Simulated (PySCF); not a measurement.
ReO₃Cl, SMILES [O]=[Re](=[O])(=[O])[Cl], multiplicity 1.

Geometry optimised at B3LYP-D3(BJ)/def2-SVP. The multiplicity is an assumed one; no other spin state was optimised. The isomer is the one that the SMILES or the coordinates give; other isomers of the formula were not compared. The def2 effective core potentials stand for the cores of Re; spin–orbit coupling is left out.

Level of theory: B3LYP-D3(BJ)/def2-SVP (PySCF).

Frequencies are harmonic and unscaled.

Modes within 1.5 cm⁻¹ of each other (mostly degenerate sets) share a row, with their intensities summed.

| mode | ν (cm⁻¹) | IR (km/mol) | Raman (Å⁴/amu) | depolarisation | moving atoms (share of kinetic energy) |
|---|---|---|---|---|---|
| 1–2 | 185 | 5.8 | 5.9 | 0.75 | O 63 %, Cl 26 %, Re 12 % |
| 3 | 296 | 3.2 | 1.4 | 0.58 | O 78 %, Cl 17 % |
| 4–5 | 345 | 4.5 | 7.7 | 0.75 | O 94 % |
| 6 | 425 | 47.0 | 4.1 | 0.14 | Cl 70 %, Re 23 % |
| 7–8 | 1007 | 282.6 | 14.8 | 0.75 | O 89 %, Re 11 % |
| 9 | 1042 | 34.0 | 35.7 | 0.00 | O 97 % |
